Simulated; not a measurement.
## A single-molecule junction: chain of 1 furan ring with isocyanide ends, between Na atomic chains

Aim: how well does this molecule conduct, and through which levels?

Calculated with an electronic-structure code; DFT PBE, plane waves, PAW; relaxation of a junction, electrodes held but for their tips, in the first sound run; inputs show where later runs differ.

**1. Starting point**

The cell holds 23 atoms: 12 Na, 6 C, 2 N, 1 O and 2 H. Cell: a = 10.240 Å, b = 7.000 Å, c = 48.455 Å, α = 90.0°, β = 90.0°, γ = 90.0°. Electrodes: Na atomic chain; the apex atoms were set 11.605 Å apart; the free molecule is [C-]#[N+]c1ccc([N+]#[C-])o1. Regions: lower lead, 6 atoms (6 Na); bridge, 11 atoms (6 C, 2 N, 1 O and 2 H); upper lead, 6 atoms (6 Na). Vacuum lies along a and b. The structure is stacked along c, and the current runs across the ab planes.

**2. Relaxing the junction**

The bridge and the electrodes' tips relax, while 8 atoms stay at the lead's spacing, so that the ends still repeat as a lead. A lower cutoff serves here, since only the geometry is wanted.

Input file input.yaml:

```yaml
crystal:
  lattice:
    - [10.24, 0.0, 0.0]
    - [0.0, 7.0, 0.0]
    - [0.0, 0.0, 48.4548363313]
  atoms:
    - { symbol: Na, position: [0.317332384, 0.500000913, 0.0] }
    - { symbol: Na, position: [0.317332384, 0.500000913, 0.069136546] }
    - { symbol: Na, position: [0.317332384, 0.500000913, 0.138273091] }
    - { symbol: Na, position: [0.317332384, 0.500000913, 0.207409637] }
    - { symbol: Na, position: [0.317332384, 0.500000913, 0.276546182] }
    - { symbol: Na, position: [0.317332384, 0.500000913, 0.345682728] }
    - { symbol: C, position: [0.388135905, 0.50000012, 0.391233773] }
    - { symbol: "N", position: [0.423826047, 0.49999972, 0.414194824] }
    - { symbol: C, position: [0.469949374, 0.499999363, 0.442841534] }
    - { symbol: C, position: [0.599197646, 0.499999491, 0.45081224] }
    - { symbol: C, position: [0.599197659, 0.499999462, 0.480051206] }
    - { symbol: C, position: [0.469949385, 0.499999264, 0.488021921] }
    - { symbol: O, position: [0.390743035, 0.499999087, 0.465431727] }
    - { symbol: "N", position: [0.423826039, 0.49999964, 0.516668629] }
    - { symbol: C, position: [0.388135899, 0.500000066, 0.539629681] }
    - { symbol: H, position: [0.682667553, 0.499999745, 0.437135892] }
    - { symbol: H, position: [0.682667616, 0.49999986, 0.49372754] }
    - { symbol: Na, position: [0.317332384, 0.500000913, 0.585180727] }
    - { symbol: Na, position: [0.317332384, 0.500000913, 0.654317272] }
    - { symbol: Na, position: [0.317332384, 0.500000913, 0.723453818] }
    - { symbol: Na, position: [0.317332384, 0.500000913, 0.792590363] }
    - { symbol: Na, position: [0.317332384, 0.500000913, 0.861726909] }
    - { symbol: Na, position: [0.317332384, 0.500000913, 0.930863454] }
kpoints:
  mp_grid: { grid: [1, 1, 1] }
scf:
  occupations: { method: fermi_dirac, width: 0.1 }
hamiltonian:
  xc: pbe
relax:
  constraints: [{ sites: [0, 1, 2, 3, 19, 20, 21, 22] }]
  f_tol: 0.07
  max_steps: 30
basis:
  ecutwfc: "340 eV"
```

Run with:

```
$ dft run input.yaml --threads 8 --pin off --max-ram 16384MiB --backend cpu --events-out ev --progress --plain --runs-dir out
```

Numbers of over 12 decimals in the logs are rounded to 6 here.

The log of the run:

```text
Warning: the atoms were moved onto the symmetric positions of the space group found under crystal.symmetry.tolerance 1.0e-5 (fractional; no operation is sought that the atoms, as they stand in a round, miss by more than twice it, and no atom is moved by as much as it), and the run uses the moved positions. Before a round's move an operation carried an atom to 1.69e-5 Å from where it should land, the largest such dist [...]
Warning: basis.ecutwfc = 340 eV is below the records' recommended 420 eV, and the density's cutoff is lower with it unless basis.ecutrho_ratio is high enough to keep the records' density cutoff: compare with a run at a higher cutoff
Engine: dft, x86_64-unknown-linux-gnu
Pseudopotentials: kind: paw
Pseudopotential: Na, paw, valence charge 9, recommended cutoff 420 eV (normal), Na.paw
Pseudopotential: C, paw, valence charge 4, recommended cutoff 420 eV (normal), C.paw
Pseudopotential: N, paw, valence charge 5, recommended cutoff 420 eV (normal), N.paw
Pseudopotential: O, paw, valence charge 6, recommended cutoff 420 eV (normal), O.paw
Pseudopotential: H, paw, valence charge 1, recommended cutoff 420 eV (normal), H.paw
Functional definition: PBE
  parameter kappa = 0.804
  parameter beta = 0.066725
  exchange = pbe_x(kappa = kappa, mu = beta*pi^2/3)
  correlation = pbe_c(beta = beta)
Crystal: 23 atoms, lattice volume = 3473.243 Å³
Basis set: ecut = 340 eV, 49479 PW (Γ), exchange–correlation on 128×90×600 points (8 copies of the dense FFT grid, shifted against one another)
Bands: 98, of which v1, the nominal top of the filled ones, is band 75 counted from 1 (74 counted from 0)
Symmetry: 4 space group operations
Space group: Pmm2 (ITA 25), of the structure as read, at distance tolerance 1.5e-4 Å
k-points: 1
Non-local potential: Na, projectors of the file, l = 0: 3, l = 1: 2, l = 2: 1
Non-local potential: C, projectors of the file, l = 0: 2, l = 1: 2, l = 2: 1
Non-local potential: N, projectors of the file, l = 0: 2, l = 1: 2, l = 2: 1
Non-local potential: O, projectors of the file, l = 0: 2, l = 1: 2, l = 2: 1
Non-local potential: H, projectors of the file, l = 0: 2, l = 1: 1
PAW form: soft (Blöchl's): semilocal exchange-correlation on the pseudo side does not see the compensation charge
PAW one-centre angular grid: Na, 110 points (default); XC on 64 Gauss nodes
PAW one-centre angular grid: C, 110 points (default); XC on 64 Gauss nodes
PAW one-centre angular grid: N, 110 points (default); XC on 64 Gauss nodes
PAW one-centre angular grid: O, 110 points (default); XC on 64 Gauss nodes
PAW one-centre angular grid: H, 110 points (default); XC on 64 Gauss nodes
Initial density: superposition of atomic densities (neutral atoms: chi_scale 0, normalization atom), corrected by the library's trained network
Initial wavefunctions: pseudopotential atomic-orbital guess
Functional: x = pbe(κ = 0.804, μ = 0.219515), c = pbe(β = 0.066725)
SCF iter   1: F=—  HF=-20698.288910 eV  |F-HF|=—  |Δ(HF+E_count)|=         —  Δρ=4.47e-3  dr2=5.78e0  ethr=1.77e-3  ⟨swp⟩=24.0  Hψ=755  notcnv=0
preconditioner: auto → LDOS  [insulator: Δε(μ)=0.294 eV  Ē_g=3.095 eV  σ=0.100 eV  W_gap=0.63  n_scr=258 (ndim 8)  ℏωp=2.5 eV  f_vac=0.661  D(μ)=6.66/eV (n_scr^D=8)  ε∞_Penn≈1.7  β→1.0]
SCF iter   2: F=—  HF=-20715.474534 eV  |F-HF|=—  |Δ(HF+E_count)|=    1.72e1  Δρ=2.92e-2  dr2=7.32e2  ethr=1.77e-3  ⟨swp⟩=15.0  Hψ=867  notcnv=0  defer=4  recentre
SCF iter   3: F=—  HF=-20697.932137 eV  |F-HF|=—  |Δ(HF+E_count)|=    1.75e1  Δρ=3.51e-3  dr2=4.38e0  ethr=1.77e-3  ⟨swp⟩=13.0  Hψ=680  notcnv=0  defer=2
SCF iter   4: F=—  HF=-20697.265055 eV  |F-HF|=—  |Δ(HF+E_count)|=   6.67e-1  Δρ=3.07e-3  dr2=1.63e0  ethr=1.77e-3  ⟨swp⟩=5.0  Hψ=152  notcnv=0
SCF iter   5: F=—  HF=-20697.373327 eV  |F-HF|=—  |Δ(HF+E_count)|=   1.08e-1  Δρ=5.04e-3  dr2=8.16e0  ethr=1.09e-3  ⟨swp⟩=8.0  Hψ=198  notcnv=0  defer=2  recentre
SCF iter   6: F=—  HF=-20697.315525 eV  |F-HF|=—  |Δ(HF+E_count)|=   5.78e-2  Δρ=4.22e-3  dr2=2.03e0  ethr=1.09e-3  ⟨swp⟩=8.0  Hψ=190  notcnv=0  defer=2
SCF iter   7: F=—  HF=-20697.159383 eV  |F-HF|=—  |Δ(HF+E_count)|=   1.56e-1  Δρ=3.12e-3  dr2=1.28e0  ethr=1.09e-3  ⟨swp⟩=5.0  Hψ=144  notcnv=0  defer=1
SCF iter   8: F=—  HF=-20697.066431 eV  |F-HF|=—  |Δ(HF+E_count)|=   9.30e-2  Δρ=1.53e-3  dr2=3.20e-1  ethr=8.51e-4  ⟨swp⟩=3.0  Hψ=114  notcnv=0
SCF iter   9: F=—  HF=-20697.051633 eV  |F-HF|=—  |Δ(HF+E_count)|=   1.48e-2  Δρ=7.20e-4  dr2=3.04e-2  ethr=2.14e-4  ⟨swp⟩=6.0  Hψ=192  notcnv=0
SCF iter  10: F=—  HF=-20697.051654 eV  |F-HF|=—  |Δ(HF+E_count)|=   2.05e-5  Δρ=1.85e-4  dr2=1.33e-2  ethr=2.03e-5  ⟨swp⟩=2.0  Hψ=143  notcnv=0
SCF iter  11: F=—  HF=-20697.051562 eV  |F-HF|=—  |Δ(HF+E_count)|=   9.15e-5  Δρ=6.62e-5  dr2=1.31e-3  ethr=8.86e-6  ⟨swp⟩=1.0  Hψ=113  notcnv=0
SCF iter  12: F=—  HF=-20697.051668 eV  |F-HF|=—  |Δ(HF+E_count)|=   1.06e-4  Δρ=2.94e-5  dr2=6.38e-5  ethr=8.75e-7  ⟨swp⟩=2.0  Hψ=115  notcnv=0
SCF iter  13: F=-20697.051679 eV  HF=-20697.051689 eV  |F-HF|=1.04e-5  |Δ(HF+E_count)|=   2.09e-5  Δρ=2.23e-5  dr2=3.88e-5  ethr=4.25e-8  ⟨swp⟩=4.0  Hψ=266  notcnv=0
SCF 1 converged in 13 iterations: F = -20697.051679 eV  dr2 = 3.88e-5
  greatest PAW one-centre occupation: 1.000 electrons in one spin orbital (limit 2), on the Na atom at site 18 (counted from 0), in its partial waves of l = 0
relax step   1: F+E_penalty+E_count = -20697.05167853 eV  Δ(F+E_penalty+E_count) = +0.000e0 eV  max|allowed force component| = 5.516e0 eV/Å  Δτ_max = 0.0000 Å  (13 SCF iters, dr2 threshold 1.00e-4 eV, accepted)
Initial density: handed on by an earlier stage of this run
Initial wavefunctions: those handed on with the density
iter 1 solved again at ethr=1.50e-3 eV; its pass at ethr=3.10e-3 eV (dr2=2.26e0 eV) is discarded
SCF iter   1: F=—  HF=-20698.021786 eV  |F-HF|=—  |Δ(HF+E_count)|=         —  Δρ=6.97e-3  dr2=2.26e0  ethr=1.50e-3  ⟨swp⟩=1.0  Hψ=481  notcnv=0
preconditioner: auto → LDOS  [metal: Δε(μ)=0.284 eV  Ē_g=2.566 eV  σ=0.100 eV  W_gap=0.45  n_scr=258 (ndim 8)  ℏωp=2.4 eV  f_vac=0.629  D(μ)=12.89/eV (n_scr^D=30)  β→1.0]
SCF iter   2: F=—  HF=-20697.828934 eV  |F-HF|=—  |Δ(HF+E_count)|=   1.93e-1  Δρ=4.38e-3  dr2=4.96e-1  ethr=1.50e-3  ⟨swp⟩=4.0  Hψ=167  notcnv=0
SCF iter   3: F=—  HF=-20697.767327 eV  |F-HF|=—  |Δ(HF+E_count)|=   6.16e-2  Δρ=9.10e-4  dr2=4.42e-2  ethr=3.31e-4  ⟨swp⟩=2.0  Hψ=162  notcnv=0
SCF iter   4: F=—  HF=-20697.764805 eV  |F-HF|=—  |Δ(HF+E_count)|=   2.52e-3  Δρ=2.49e-4  dr2=3.26e-3  ethr=2.95e-5  ⟨swp⟩=2.0  Hψ=147  notcnv=0
SCF iter   5: F=—  HF=-20697.765833 eV  |F-HF|=—  |Δ(HF+E_count)|=   1.03e-3  Δρ=1.59e-4  dr2=1.34e-3  ethr=2.17e-6  ⟨swp⟩=2.0  Hψ=121  notcnv=0
SCF iter   6: F=—  HF=-20697.766560 eV  |F-HF|=—  |Δ(HF+E_count)|=   7.27e-4  Δρ=7.81e-5  dr2=3.48e-4  ethr=8.91e-7  ⟨swp⟩=2.0  Hψ=139  notcnv=0
SCF iter   7: F=—  HF=-20697.766737 eV  |F-HF|=—  |Δ(HF+E_count)|=   1.77e-4  Δρ=3.53e-5  dr2=6.85e-5  ethr=2.32e-7  ⟨swp⟩=2.0  Hψ=121  notcnv=0
SCF iter   8: F=-20697.766795 eV  HF=-20697.766787 eV  |F-HF|=7.81e-6  |Δ(HF+E_count)|=   5.03e-5  Δρ=1.38e-5  dr2=1.37e-5  ethr=4.57e-8  ⟨swp⟩=4.0  Hψ=266  notcnv=0
SCF 2 converged in 8 iterations: F = -20697.766795 eV  dr2 = 1.37e-5
relax step   2: F+E_penalty+E_count = -20697.76679466 eV  Δ(F+E_penalty+E_count) = -7.151e-1 eV  max|allowed force component| = 2.605e0 eV/Å  Δτ_max = 0.1263 Å  (8 SCF iters, dr2 threshold 1.00e-4 eV, accepted)
iter 1 solved again at ethr=1.90e-3 eV; its pass at ethr=3.10e-3 eV (dr2=2.84e0 eV) is discarded
SCF iter   1: F=—  HF=-20698.115485 eV  |F-HF|=—  |Δ(HF+E_count)|=         —  Δρ=5.54e-3  dr2=2.97e0  ethr=1.90e-3  ⟨swp⟩=1.0  Hψ=354  notcnv=0
preconditioner: auto → LDOS  [metal: Δε(μ)=0.070 eV  Ē_g=2.597 eV  σ=0.100 eV  W_gap=0.17  n_scr=258 (ndim 8)  ℏωp=2.4 eV  f_vac=0.629  D(μ)=12.77/eV (n_scr^D=30)  β→1.0]
SCF iter   2: F=—  HF=-20697.946482 eV  |F-HF|=—  |Δ(HF+E_count)|=   1.69e-1  Δρ=3.53e-3  dr2=3.21e-1  ethr=1.90e-3  ⟨swp⟩=3.0  Hψ=165  notcnv=0
SCF iter   3: F=—  HF=-20697.920152 eV  |F-HF|=—  |Δ(HF+E_count)|=   2.63e-2  Δρ=1.10e-3  dr2=6.33e-2  ethr=2.14e-4  ⟨swp⟩=2.0  Hψ=162  notcnv=0
SCF iter   4: F=—  HF=-20697.919084 eV  |F-HF|=—  |Δ(HF+E_count)|=   1.07e-3  Δρ=3.06e-4  dr2=7.20e-3  ethr=4.22e-5  ⟨swp⟩=2.0  Hψ=147  notcnv=0
SCF iter   5: F=—  HF=-20697.920123 eV  |F-HF|=—  |Δ(HF+E_count)|=   1.04e-3  Δρ=1.58e-4  dr2=1.68e-3  ethr=4.80e-6  ⟨swp⟩=2.0  Hψ=136  notcnv=0
SCF iter   6: F=—  HF=-20697.920681 eV  |F-HF|=—  |Δ(HF+E_count)|=   5.58e-4  Δρ=7.96e-5  dr2=3.76e-4  ethr=1.12e-6  ⟨swp⟩=2.0  Hψ=143  notcnv=0
SCF iter   7: F=—  HF=-20697.920828 eV  |F-HF|=—  |Δ(HF+E_count)|=   1.47e-4  Δρ=3.03e-5  dr2=6.42e-5  ethr=2.51e-7  ⟨swp⟩=2.0  Hψ=121  notcnv=0
SCF iter   8: F=-20697.920859 eV  HF=-20697.920858 eV  |F-HF|=8.32e-7  |Δ(HF+E_count)|=   2.98e-5  Δρ=1.20e-5  dr2=1.23e-5  ethr=4.28e-8  ⟨swp⟩=4.0  Hψ=266  notcnv=0
SCF 3 converged in 8 iterations: F = -20697.920859 eV  dr2 = 1.23e-5
relax step   3: F+E_penalty+E_count = -20697.92085886 eV  Δ(F+E_penalty+E_count) = -1.541e-1 eV  max|allowed force component| = 6.371e-1 eV/Å  Δτ_max = 0.1086 Å  (8 SCF iters, dr2 threshold 1.00e-4 eV, accepted)
[...]
relax step   4: F+E_penalty+E_count = -20697.94635629 eV  Δ(F+E_penalty+E_count) = -2.550e-2 eV  max|allowed force component| = 3.130e-1 eV/Å  Δτ_max = 0.0283 Å  (7 SCF iters, dr2 threshold 2.54e-5 eV, accepted)
[...]
relax step   5: F+E_penalty+E_count = -20697.94915397 eV  Δ(F+E_penalty+E_count) = -2.798e-3 eV  max|allowed force component| = 6.170e-2 eV/Å  Δτ_max = 0.0134 Å  (6 SCF iters, dr2 threshold 6.12e-6 eV, accepted)
iter 1 solved again at ethr=1.69e-9 eV; its pass at ethr=3.10e-3 eV (dr2=2.54e-6 eV) is discarded
SCF iter   1: F=—  HF=-20697.949403 eV  |F-HF|=—  |Δ(HF+E_count)|=         —  Δρ=6.20e-6  dr2=2.53e-6  ethr=1.69e-9  ⟨swp⟩=1.0  Hψ=234  notcnv=0
preconditioner: auto → LDOS  [metal: Δε(μ)=0.116 eV  Ē_g=2.603 eV  σ=0.100 eV  W_gap=0.28  n_scr=258 (ndim 8)  ℏωp=2.4 eV  f_vac=0.630  D(μ)=12.03/eV (n_scr^D=26)  β→1.0]
SCF iter   2: F=—  HF=-20697.949155 eV  |F-HF|=—  |Δ(HF+E_count)|=   2.48e-4  Δρ=4.59e-6  dr2=7.75e-7  ethr=1.69e-9  ⟨swp⟩=2.0  Hψ=159  notcnv=0
SCF iter   3: F=—  HF=-20697.949155 eV  |F-HF|=—  |Δ(HF+E_count)|=   5.21e-7  Δρ=3.30e-6  dr2=7.05e-7  ethr=5.17e-10  ⟨swp⟩=2.0  Hψ=156  notcnv=0
SCF iter   4: F=-20697.949156 eV  HF=-20697.949156 eV  |F-HF|=3.53e-8  |Δ(HF+E_count)|=   1.32e-7  Δρ=9.38e-7  dr2=5.03e-8  ethr=6.67e-11  ⟨swp⟩=3.0  Hψ=330  notcnv=0
SCF 6 converged in 4 iterations: F = -20697.949156 eV  dr2 = 5.03e-8
relax step   6: F+E_penalty+E_count = -20697.94915566 eV  Δ(F+E_penalty+E_count) = -1.687e-6 eV  max|allowed force component| = 6.189e-2 eV/Å  Δτ_max = 0.0000 Å  (4 SCF iters, accepted)
SCF converged after 4 iterations
Free energy (F): -20697.949156 eV
Harris-Foulkes:  -20697.949156 eV  (|F-HF|=3.53e-8)
Internal energy: -20697.571278 eV  (E = F + TS)
E sigma→0 (E₀):  -20697.760217 eV
Entropy (-TS):   -0.377877 eV (-16.429 meV/atom)
Fermi energy:    -2.126075 eV
--- Per-component energies (eV) ---
  E_band       = -3902.066178
  E_kinetic    = 2432.605620
  E_local      = -34787.396308  (includes V_loc(G=0)·N_el)
  E_nonlocal   = 1685.115137
  E_hartree    = 14278.724842
  E_xc         = -941.846160
  E_vxc        = -1192.945432  (∫ρ·V_xc dr)
  E_paw        = -4167.775728  (= ΣΔE_a)
  E_vpaw       = -596.899991  (= ΣTr[D̂ρ^β])
  E_aug_tail   = 0.000157  (compensation charges beyond the density's cutoff)
  E_ewald      = 803.001162
  E_smearing   = -0.377877  (= −TS)
  E_closure    = -0.000000  (closes the sum)
  Σ components = -20697.949156   (vs F -20697.949156, Δ=0.00e0)
--- Forces (eV/Å), atoms counted from 1 ---
  atom   1  Na    -0.00000283     0.00000000     0.01258583
  atom   2  Na     0.00007058     0.00000000    -0.01627324
  atom   3  Na    -0.00031316     0.00000000     0.02536007
  atom   4  Na     0.00185033     0.00000000    -0.01636590
  atom   5  Na    -0.01073952     0.00000000     0.02230128
  atom   6  Na     0.00610984     0.00000000    -0.00898956
  atom   7  C     -0.01202311    -0.00000000    -0.00435869
  atom   8  N      0.01068129     0.00000000     0.04354744
  atom   9  C      0.02169919     0.00000000    -0.06188671
  atom  10  C     -0.01294792     0.00000000     0.05036180
  atom  11  C     -0.01294792     0.00000000    -0.05036180
  atom  12  C      0.02169919     0.00000000     0.06188671
  atom  13  O     -0.01915851     0.00000000     0.00000000
  atom  14  N      0.01068129     0.00000000    -0.04354744
  atom  15  C     -0.01202311     0.00000000     0.00435869
  atom  16  H      0.00528702     0.00000000     0.00117635
  atom  17  H      0.00528702     0.00000000    -0.00117635
  atom  18  Na     0.00610984    -0.00000000     0.00898956
  atom  19  Na    -0.01073952    -0.00000000    -0.02230128
  atom  20  Na     0.00185033     0.00000000     0.01636590
  atom  21  Na    -0.00031316     0.00000000    -0.02536007
  atom  22  Na     0.00007058     0.00000000     0.01627324
  atom  23  Na    -0.00000283     0.00000000    -0.01258583
  max |Σ_I F_I| component: 1.85e-4 eV/Å
--- Relaxed structure (6 steps of the walk, 6 accepted, 0 SCFs on fresh bases) ---
  F+E_penalty+E_count = -20697.94915566 eV   max|allowed force component| = 6.189e-2 eV/Å
  atoms:
    - { symbol: Na, position: [0.317332384, 0.500000, -1.1739130639787378e-9] }
    - { symbol: Na, position: [0.317332384, 0.500000, 0.069137] }
    - { symbol: Na, position: [0.317332384, 0.500000, 0.138273] }
    - { symbol: Na, position: [0.317332384, 0.500000, 0.207410] }
    - { symbol: Na, position: [0.309897, 0.500000, 0.277437] }
    - { symbol: Na, position: [0.317226, 0.500000, 0.346422] }
    - { symbol: C, position: [0.378990, 0.500000, 0.395206] }
    - { symbol: N, position: [0.424780, 0.5, 0.417777] }
    - { symbol: C, position: [0.480185, 0.5, 0.442740] }
    - { symbol: C, position: [0.610436, 0.500000, 0.450944] }
    - { symbol: C, position: [0.610436, 0.500000, 0.479919] }
    - { symbol: C, position: [0.480185, 0.5, 0.488124] }
    - { symbol: O, position: [0.397411, 0.5, 0.465432] }
    - { symbol: N, position: [0.424780, 0.5, 0.513086] }
    - { symbol: C, position: [0.378990, 0.500000, 0.535658] }
    - { symbol: H, position: [0.694025, 0.5, 0.437188] }
    - { symbol: H, position: [0.694025, 0.5, 0.493675] }
    - { symbol: Na, position: [0.317226, 0.500000, 0.584442] }
    - { symbol: Na, position: [0.309897, 0.500000, 0.653426] }
    - { symbol: Na, position: [0.317332384, 0.500000, 0.723454] }
    - { symbol: Na, position: [0.317332384, 0.500000, 0.792590] }
    - { symbol: Na, position: [0.317332384, 0.500000, 0.861727] }
    - { symbol: Na, position: [0.317332384, 0.500000, 0.930863] }
```

Run time: 25 s. Hardware: 8 threads of Intel Xeon Platinum 8259CL at 2.50GHz (Skylake/Cascade Lake), shared host; peak memory 1.7 GiB.

Relaxation path:

```
step  energy less that of the first step (eV)  largest force component (eV/Å)
   1                                   0.0000                          5.5159
   2                                  -0.7151                          2.6050
   3                                  -0.8692                          0.6371
   4                                  -0.8947                          0.3130
   5                                  -0.8975                          0.0617
   6                                  -0.8975                          0.0619
```

Forces are held to the 4 operations that the run works with; a distortion that breaks them can't arise in this run.

The atoms that moved most (Å):

```
atom      dx     dy      dz  length
 C15  -0.094  0.000  -0.192   0.214
  C7  -0.094  0.000   0.192   0.214
 N14   0.010  0.000  -0.174   0.174
  N8   0.010  0.000   0.174   0.174
 H16   0.116  0.000   0.003   0.116
 H17   0.116  0.000  -0.003   0.116
 C10   0.115  0.000   0.006   0.115
 C11   0.115  0.000  -0.006   0.115
```

This step gave:

| Quantity | Value |
| --- | --- |
| energy at zero smearing | -20697.7602 eV |

The largest force component on a free atom ends at 0.062 eV/Å, under the limit of 0.07. The apex atoms end 11.53 Å apart, and their nearest bridge atoms lie at 2.45 Å (Na–C) and 2.45 Å (Na–C).

(Part 1 of 4 ends here.)

[Logs are printed without paths, hosts, clocks, repeated set-up lines and the standing remarks that a program may print on its own settings, such as how far it seeks lower states.]

[Hosts, paths, dates, database ids (printed as entryN), source tags and the programs' standing remarks are cut or masked in the printed files.]
